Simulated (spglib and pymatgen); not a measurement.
Space group P4/nmm, origin choice 1 (No. 129); a = b = 3.7646 Å, c = 8.5168 Å, α = β = γ = 90.00°

| atom | site | symmetry | x | y | z |
|---|---|---|---|---|---|
| Tm | 2c | 4mm | 0.0000 | 0.5000 | 0.1292 |
| Br | 2c | 4mm | 0.5000 | 0.0000 | 0.3236 |
| O | 2a | -4m2 | 0.0000 | 0.0000 | 0.0000 |

In the conventional cell, repeated periodically, the Tm atom at (0.0000, 0.5000, 0.1292) of the first cell is removed; no atom relaxes.

### Question
Which space group has the crystal after this change?

### Answer
Tetragonal, point group 4mm (order 8, from 16), Pearson symbol tP5. Geometry alone; nothing is said of energy. Sites in one of the equivalent settings:

Space group P4mm (No. 99); a = b = 3.7646 Å, c = 8.5168 Å, α = β = γ = 90.00°

```json
[
 {"atom": "Tm", "site": "1b", "symmetry": "4mm", "x": "0.5000", "y": "0.5000", "z": "0.8708"},
 {"atom": "Br", "site": "1a", "symmetry": "4mm", "x": "0.0000", "y": "0.0000", "z": "0.6764"},
 {"atom": "Br", "site": "1b", "symmetry": "4mm", "x": "0.5000", "y": "0.5000", "z": "0.3236"},
 {"atom": "O", "site": "2c", "symmetry": "2mm.", "x": "0.0000", "y": "0.5000", "z": "0.0000"}
]
```

Coordinates from mp-754969 of the Materials Project (computed, not measured). (spglib and pymatgen; tolerance 0.01 Å.)
